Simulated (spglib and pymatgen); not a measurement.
Pr2AlGe6 structure problem

```
CELL_PARAMETERS angstrom
      4.16503    -4.39769     0.00000
      4.16503     4.39769     0.00000
     -2.16513     0.00000    10.55300
ATOMIC_POSITIONS crystal
  Pr 0.16133 0.66633 0.66369
  Pr 0.83867 0.33367 0.33631
  Pr 0.33367 0.83867 0.33631
  Pr 0.66633 0.16133 0.66369
  Al 0.20015 0.20015 0.80541
  Al 0.79985 0.79985 0.19459
  Ge 0.85372 0.85372 0.43571
  Ge 0.14628 0.14628 0.56429
  Ge 0.63838 0.63838 0.58122
  Ge 0.36162 0.36162 0.41878
  Ge 0.93207 0.50815 0.88671
  Ge 0.06793 0.49185 0.11329
  Ge 0.49185 0.06793 0.11329
  Ge 0.50815 0.93207 0.88671
  Ge 0.92988 0.92988 0.88718
  Ge 0.07012 0.07012 0.11282
  Ge 0.51148 0.51148 0.88670
  Ge 0.48852 0.48852 0.11330
```

Problem. Write the same structure as an XYZ file.

Solution. 
```xyz
18
Lattice="4.1650 -4.3977 0.0000 4.1650 4.3977 0.0000 -2.1651 0.0000 10.5530" Properties=species:S:1:pos:R:3 pbc="T T T"
Pr     2.0103     2.2208     7.0039
Pr     4.1547    -2.2208     3.5491
Pr     4.1547     2.2208     3.5491
Pr     2.0103    -2.2208     7.0039
Al    -0.0766     0.0000     8.4995
Al     6.2415     0.0000     2.0535
Ge     6.1682     0.0000     4.5980
Ge    -0.0032     0.0000     5.9550
Ge     4.0593     0.0000     6.1336
Ge     2.1056     0.0000     4.4194
Ge     4.0787    -1.8643     9.3575
Ge     2.0862     1.8643     1.1955
Ge     2.0862    -1.8643     1.1955
Ge     4.0787     1.8643     9.3575
Ge     5.8251     0.0000     9.3624
Ge     0.3398     0.0000     1.1906
Ge     2.3408     0.0000     9.3573
Ge     3.8241     0.0000     1.1957
```

The structure is the DFT-relaxed one (GGA, GGA+U or r2SCAN) of Materials Project entry mp-1190006. By spglib and pymatgen, symprec 0.01 Å.
